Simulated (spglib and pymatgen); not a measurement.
Space group P-1 (No. 2); a = 6.619 Å, b = 6.723 Å, c = 6.948 Å, α = 89.52°, β = 88.16°, γ = 78.93°

```json
[
 {"atom": "Na", "site": "2i", "symmetry": "1", "x": "0.2313", "y": "0.1950", "z": "0.5355"},
 {"atom": "Tb", "site": "2i", "symmetry": "1", "x": "0.7895", "y": "0.2997", "z": "0.0549"},
 {"atom": "Cl", "site": "2i", "symmetry": "1", "x": "0.6079", "y": "0.2063", "z": "0.3687"},
 {"atom": "Cl", "site": "2i", "symmetry": "1", "x": "0.0966", "y": "0.0020", "z": "0.2091"},
 {"atom": "Cl", "site": "2i", "symmetry": "1", "x": "0.0487", "y": "0.5022", "z": "0.2465"},
 {"atom": "Cl", "site": "2i", "symmetry": "1", "x": "0.5688", "y": "0.6882", "z": "0.1203"}
]
```

Which lines does a powder of this crystal give with Cu Kα radiation (λ = 1.54184 Å)?

Simulated powder pattern, Cu Kα, λ = 1.54184 Å (kinematic, ideal powder, no thermal factors, no anomalous dispersion; the 30 strongest lines at most, above 1 %, up to 2θ = 90°):

| 2θ (°) | d (Å) | I/Imax (%) | hkl |
|---|---|---|---|
| 12.75 | 6.944 | 100 | (001) |
| 17.23 | 5.148 | 39 | (110) |
| 18.41 | 4.818 | 19 | (101) |
| 18.53 | 4.789 | 29 | (011) |
| 20.96 | 4.239 | 35 | (1 -1 0) |
| 21.21 | 4.189 | 20 | (111) |
| 21.76 | 4.084 | 52 | (1 1 -1) |
| 24.39 | 3.649 | 22 | (1 -1 1) |
| 24.81 | 3.588 | 15 | (-1 1 1) |
| 27.03 | 3.299 | 16 | (020) |
| 30.02 | 2.977 | 26 | (201)+(0 -2 1) |
| 30.56 | 2.925 | 17 | (121) |
| 30.69 | 2.913 | 24 | (211) |
| 31.44 | 2.845 | 11 | (2 1 -1) |
| 31.46 | 2.844 | 34 | (1 1 -2) |
| 32.72 | 2.737 | 15 | (1 -2 0) |
| 35.39 | 2.536 | 16 | (-1 2 1) |
| 37.65 | 2.389 | 21 | (0 -2 2) |
| 37.87 | 2.376 | 17 | (212) |
| 37.90 | 2.374 | 19 | (122) |
| 38.55 | 2.335 | 16 | (-2 0 2) |
| 40.98 | 2.202 | 12 | (103) |
| 41.84 | 2.159 | 12 | (-1 0 3) |
| 42.66 | 2.120 | 15 | (2 -2 0) |
| 43.12 | 2.098 | 14 | (031) |
| 45.50 | 1.993 | 11 | (320) |
| 47.85 | 1.901 | 10 | (3 2 -1) |
| 48.89 | 1.863 | 15 | (-3 1 1)+(302) |
| 54.27 | 1.690 | 9.6 | (104) |
| 54.63 | 1.680 | 10 | (-3 1 2)+(014) |

The structure is the DFT-relaxed one (GGA, GGA+U or r2SCAN) of Materials Project entry mp-1209961. By spglib and pymatgen, symprec 0.01 Å.
